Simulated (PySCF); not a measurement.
Gas-phase reaction: 6 GeO + 2 H2O2 ⇌ 5 GeO2 + GeH4

Energies from PySCF, thermal terms from the rigid-rotor harmonic-oscillator model, ideal gas at 1 bar. S°(298 K) at PBE0/def2-TZVP differs from the NASA 1993 table for H2O2 (-8 J/mol/K); whether the harmonic model or the table's entry is off was not settled. † marks an energy on the PBE0/def2-TZVP geometry and frequencies; other levels use their own. CCSD(T) freezes the core. 6-31G* has spherical d functions here. All species are closed-shell singlets. Ge: all electrons, no relativistic terms. No R ln 2 is added for the mirror-image form of H2O2. GeO2: computed as isolated molecules; such fragments, hydroxides, amides, oligomers or adducts are transient or little studied in the gas. CCSD(T) isn't extrapolated to the basis-set limit; its ΔH°(298 K) is 196.6 kJ in def2-SVP and 70.4 kJ in def2-TZVPP. The harmonic model lacks anharmonicity and excited electronic states, which grow with temperature; levels with a mode under 35 cm⁻¹ are left out. Internal rotation in H2O2 is treated as a harmonic vibration of one conformer, which makes the entropy rough. Warning, large T1 diagnostic: GeO, GeO2 (CCSD(T)/def2-TZVPP†).

ΔH° and ΔS° at 298 K: BLYP/def2-TZVP† 125 kJ, -357 J/K; CCSD(T)/def2-TZVPP† 70 kJ, -357 J/K; HF/6-31G* 332 kJ, -356 J/K; HF/def2-TZVP† 217 kJ, -357 J/K; M06-2X/def2-TZVP† 64 kJ, -357 J/K.

Q: With the heat capacities included, give log10 K (1 bar) at 600, 800, 1200, 1400, 1800 K from BLYP/def2-TZVP†, CCSD(T)/def2-TZVPP†, HF/6-31G*, HF/def2-TZVP†, M06-2X/def2-TZVP†.

A: 
| T (K) | BLYP/def2-TZVP† | CCSD(T)/def2-TZVPP† | HF/6-31G* | HF/def2-TZVP† | M06-2X/def2-TZVP† |
|---|---|---|---|---|---|
| 600 | -29.3 | -24.5 | -47.2 | -37.3 | -24.0 |
| 800 | -26.3 | -22.7 | -39.7 | -32.3 | -22.3 |
| 1200 | -23.1 | -20.7 | -32.0 | -27.1 | -20.4 |
| 1400 | -22.1 | -20.0 | -29.7 | -25.5 | -19.8 |
| 1800 | -20.7 | -19.1 | -26.5 | -23.3 | -18.9 |
